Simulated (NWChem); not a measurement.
# C2H6O2Si; SMILES O=CCO[SiH3]

```xyz
11

O     -0.7594     2.4158     0.0000
C      0.3794     2.0199     0.0000
C      0.7999     0.5613     0.0000
O     -0.3125    -0.2897     0.0000
Si    -0.1903    -1.9507     0.0000
H      1.2470     2.7207     0.0000
H      1.4459     0.4078     0.8838
H      1.4459     0.4078    -0.8838
H     -1.5762    -2.4679     0.0000
H      0.5405    -2.4332     1.2067
H      0.5405    -2.4332    -1.2067
```
Atoms are numbered in this order, from 1.

Computed with NWChem. Pople sets run with spherical d functions. All runs use the structure optimised with B3LYP/6-31G* (spherical d). Level: B3LYP/6-31G* with SMD (1 M gas to 1 M solution), gas-phase geometry. Reactions with the solvent are ignored.

### Question
Predict the results for solvent toluene. Quantities: solvation free energy (kcal/mol); cavity-dispersion-structure term (kcal/mol); dipole in solution (D).

### Answer
- solvation free energy (kcal/mol) = -4.5
- cavity-dispersion-structure term (kcal/mol) = -1.5
- dipole in solution (D) = 3.80
